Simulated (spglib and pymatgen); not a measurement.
This cell was written in a non-standard basis with a shifted origin.

```yaml
crystal:
  lattice:
    - [-11.70796, 0.00000, 0.00000]
    - [0.00000, -5.85398, 5.85398]
    - [5.85398, 5.85398, 0.00000]
  atoms:
    - { symbol: C, position: [0.17344, 0.03103, 0.54207] }
    - { symbol: C, position: [0.67344, 0.53103, 0.04207] }
    - { symbol: C, position: [0.17344, 0.03103, 0.04207] }
    - { symbol: C, position: [0.17344, 0.53103, 0.54207] }
    - { symbol: Nb, position: [0.48193, 0.28103, 0.54207] }
    - { symbol: Nb, position: [0.11495, 0.28103, 0.17509] }
    - { symbol: Nb, position: [0.86495, 0.41405, 0.17509] }
    - { symbol: Nb, position: [0.11495, 0.91405, 0.17509] }
    - { symbol: Nb, position: [0.48193, 0.64801, 0.90905] }
    - { symbol: Nb, position: [0.86495, 0.78103, 0.54207] }
    - { symbol: Nb, position: [0.67344, 0.03103, 0.54207] }
    - { symbol: Nb, position: [0.23193, 0.14801, 0.90905] }
    - { symbol: Nb, position: [0.67344, 0.03103, 0.04207] }
    - { symbol: Nb, position: [0.23193, 0.78103, 0.54207] }
    - { symbol: Nb, position: [0.23193, 0.78103, 0.90905] }
    - { symbol: Nb, position: [0.67344, 0.53103, 0.54207] }
    - { symbol: Nb, position: [0.11495, 0.28103, 0.54207] }
    - { symbol: Nb, position: [0.48193, 0.28103, 0.90905] }
    - { symbol: Nb, position: [0.86495, 0.78103, 0.17509] }
    - { symbol: Nb, position: [0.17344, 0.53103, 0.04207] }
    - { symbol: Ni, position: [0.87733, 0.12325, 0.54207] }
    - { symbol: Ni, position: [0.87733, 0.43881, 0.54207] }
    - { symbol: Ni, position: [0.46955, 0.62325, 0.54207] }
    - { symbol: Ni, position: [0.46955, 0.62325, 0.22651] }
    - { symbol: Ni, position: [0.56177, 0.12325, 0.22651] }
    - { symbol: Ni, position: [0.87733, 0.43881, 0.85763] }
    - { symbol: Ni, position: [0.78511, 0.93881, 0.85763] }
    - { symbol: Ni, position: [0.46955, 0.93881, 0.54207] }
```

Task: What is the symmetry of this crystal? Give space group, standard cell and sites.

Result: Cubic, point group m-3m, Pearson symbol cF112; the primitive cell holds 28 atoms. Sites, in one of the equivalent choices of origin:

Space group Fd-3m, origin choice 1 (No. 227); a = b = c = 11.708 Å, α = β = γ = 90.00°

| atom | site | symmetry | x | y | z |
|---|---|---|---|---|---|
| Nb | 48f | 2.mm | 0.0000 | 0.0000 | 0.1835 |
| Nb | 16d | .-3m | 0.6250 | 0.6250 | 0.6250 |
| Ni | 32e | .3m | 0.4211 | 0.4211 | 0.4211 |
| C | 16c | .-3m | 0.1250 | 0.1250 | 0.1250 |

Structure: Materials Project mp-864841, relaxed with DFT. (spglib and pymatgen; tolerance 0.01 Å.)
